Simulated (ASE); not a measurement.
SiC (zinc blende; 3C polytype), cell Si32C32, started from the crystal [in the run: it stayed crystalline; mean temperature 2191 K (target 2250 K); density 3.10 g/cm³, volume +4 % from the start crystal's]. 

### Question
Sketch as numbers the mass-weighted velocity spectrum (vibrational or phonon density of states, unit area over THz) that the machine-learned potential CHGNet 0.3.0 (ASE) gives.

### Answer

```
f (THz)  total      C     Si
-------  -----  -----  -----
0.7      0.000  0.000  0.000
2.5      0.000  0.000  0.000
4.3      0.002  0.000  0.001
6.2      0.074  0.018  0.055
8.0      0.020  0.004  0.016
9.8      0.070  0.014  0.056
11.7     0.028  0.004  0.024
13.5     0.048  0.003  0.045
15.3     0.023  0.002  0.020
17.2     0.008  0.006  0.002
19.0     0.090  0.071  0.019
20.8      0.10  0.087  0.018
22.6     0.059  0.052  0.007
24.5     0.006  0.005  0.001
26.3     0.002  0.002  0.001
28.1     0.002  0.001  0.001
30.0     0.002  0.001  0.001
31.8     0.002  0.001  0.000
33.6     0.002  0.001  0.000
35.4     0.001  0.001  0.000
37.3     0.001  0.001  0.000
39.1     0.002  0.001  0.000
40.9     0.002  0.001  0.000
42.8     0.001  0.001  0.000
44.6     0.000  0.000  0.000
```
Each row is the mean over a bin 1.8 THz wide; the run resolves 1.3 THz. So small a cell holds few wavevectors, so the spectrum is spikier than the bulk's.
